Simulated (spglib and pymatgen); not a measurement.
**HoTiClO$_{3}$: one structure**

```
HoTiClO3
1.0
    4.91150    -1.95391     0.00000
    4.91150     1.95391     0.00000
   -2.87582     0.00000     9.47691
Ho Ti Cl O
2 2 2 6
Cartesian
  6.49307   0.00000   1.95234
  0.45410   0.00000   7.52457
 -0.07381   0.00000   4.07848
  7.02098   0.00000   5.39843
  3.51045   0.00000   0.89339
  3.43672   0.00000   8.58352
  0.76246   0.00000   2.39737
  6.18472   0.00000   7.07953
  1.64630   0.00000   5.34867
  5.30087   0.00000   4.12824
 -1.02398   0.00000   5.92259
  7.97115   0.00000   3.55431
```

Question: Give the reciprocal lattice vectors (with 2π) and the volume of the Brillouin zone.

Answer: rows in 1/Å:
```
 0.6396  -1.6079   0.1941
 0.6396   1.6079   0.1941
 0.0000   0.0000   0.6630
```

Zone volume 1.364 Å⁻³.

Question: How many irreducible k-points remain of a Γ-centred 6×6×3 mesh, with time reversal?

Answer: 34 of 108.

The structure is the DFT-relaxed one (GGA, GGA+U or r2SCAN) of Materials Project entry mp-1212080. Worked out with spglib and pymatgen to 0.01 Å.
